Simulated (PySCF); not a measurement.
Gas-phase reaction: 3 vinylsilane + c-Si3H6 = 6 CH3SiH

Energies from PySCF, thermal terms from the rigid-rotor harmonic-oscillator model, ideal gas at 1 bar. † marks an energy on the PBE0/def2-TZVP geometry and frequencies; other levels use their own. MP2 and CCSD(T) freeze the core. 6-31G* has spherical d functions here. All species are closed-shell singlets. B3LYP is the form with VWN-RPA correlation. c-Si3H6, CH3SiH: computed as isolated molecules; such fragments, hydroxides, amides, oligomers or adducts are transient or little studied in the gas. MP2 isn't extrapolated to the basis-set limit. CCSD(T) isn't extrapolated to the basis-set limit.

```
level               ΔH°(298 K), kJ
------------------  --------------
B3LYP/6-31G*                     ?
CCSD(T)/def2-SVP†              687
HF/6-31G*                      642
MP2/def2-TZVPP†                754
ωB97X-V/def2-TZVP†               ?
```

Q: Complete the blanks.

A: 
- B3LYP/6-31G*, ΔH°(298 K), kJ: 662
- ωB97X-V/def2-TZVP†, ΔH°(298 K), kJ: 753
